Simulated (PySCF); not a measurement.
Gas-phase reaction: GeH2 + N2H2 ⇌ GeH4 + 2 N

Computed with PySCF and rigid-rotor harmonic-oscillator thermochemistry at 1 bar. † marks an energy on the PBE0/def2-TZVP geometry and frequencies. MP2 and CCSD(T) freeze the core. Open shells (unrestricted): N (multiplicity 4); the rest are closed-shell singlets. Ge: all electrons, no relativistic terms. GeH2: computed as isolated molecules; such fragments, hydroxides, amides, oligomers or adducts are transient or little studied in the gas. MP2 isn't extrapolated to the basis-set limit; its ΔH°(298 K) is 481.2 kJ in def2-SVP and 534.6 kJ in def2-TZVPP. CCSD(T) isn't extrapolated to the basis-set limit; its ΔH°(298 K) is 469.4 kJ in def2-SVP and 509.8 kJ in def2-TZVPP. The harmonic model lacks anharmonicity and excited electronic states, which grow with temperature; levels with a mode under 35 cm⁻¹ are left out.

ΔH° and ΔS° at 298 K: BLYP/def2-TZVP† 654 kJ, 86 J/K; CCSD(T)/def2-TZVPP† 510 kJ, 86 J/K; HF/def2-TZVP† 71 kJ, 86 J/K; MP2/def2-TZVPP† 535 kJ, 86 J/K.

**Question.** With the heat capacities included, give log10 K (1 bar) at 800, 1000, 1400, 1600, 2500 K from BLYP/def2-TZVP†, CCSD(T)/def2-TZVPP†, HF/def2-TZVP†, MP2/def2-TZVPP†.

**Answer.** 
```csv
T (K),BLYP/def2-TZVP†,CCSD(T)/def2-TZVPP†,HF/def2-TZVP†,MP2/def2-TZVPP†
800,-37.8,-28.4,0.2,-30.1
1000,-29.1,-21.6,1.3,-22.9
1400,-19.1,-13.8,2.6,-14.7
1600,-16.0,-11.3,3.0,-12.1
2500,-8.0,-5.0,4.2,-5.5
```
